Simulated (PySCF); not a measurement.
Gas-phase reaction: 2 In2O + 4 Cl = 4 InCl + O2

Method: PySCF energies plus ideal-gas RRHO corrections (1 bar). † marks an energy on the PBE0/def2-TZVP geometry and frequencies; other levels use their own. CCSD(T) freezes the core. Open shells (unrestricted): Cl (multiplicity 2), O2 (multiplicity 3); the rest are closed-shell singlets. Spin-orbit splitting is ignored; it lowers the true energy and changes the entropy of Cl. In: scalar-relativistic def2 core potential, no spin-orbit coupling. CCSD(T) isn't extrapolated to the basis-set limit.

CCSD(T)/def2-SVP† gives ΔH°(298 K) = -640 kJ.

Question: What do PBE/def2-SVP, PBE0/def2-TZVP, BLYP/def2-TZVP† give?

Answer: PBE/def2-SVP: -819 kJ; PBE0/def2-TZVP: -789 kJ; BLYP/def2-TZVP†: -734 kJ. For scale, ΔH°(298 K) is -640 kJ at this level, -761 kJ at ωB97M-V/def2-TZVP†, and runs from -875 to -537 kJ over the 18 levels computed.
